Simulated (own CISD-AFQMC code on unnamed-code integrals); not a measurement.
Isomers of H5BSi2. Isolated molecules, 0 K electronic values unless said otherwise. One relaxed conformer stands for each flexible species; it need not be the lowest. Strings in code marks are SMILES.

Quantity: electronic energy of isomers of H5BSi2 relative to `B1[SiH2][SiH2]1`, in kcal/mol. The DFT solution of `[SiH2]=B[SiH3]` is unstable or spin-contaminated; the geometry comes from it. AFQMC values (own CISD-AFQMC code on the program integrals) carry a statistical error of up to ±0.31 kcal/mol (one standard error) and the bias of the phaseless constraint.

A: `B[SiH]=[SiH2]`
B: `[H]/B=[SiH]\[SiH3]`
C: `[SiH2]=B[SiH3]`

Task: Order them by electronic energy of isomers of H5BSi2 relative to `B1[SiH2][SiH2]1` (lowest first) at the level frozen-core phaseless AFQMC with a CISD trial state/cc-pVDZ // PBE0-D3(BJ)/def2-TZVP (own CISD-AFQMC code on the program integrals).

Result: A (-0.03 kcal/mol), B (16.4 kcal/mol), C (19.7 kcal/mol)
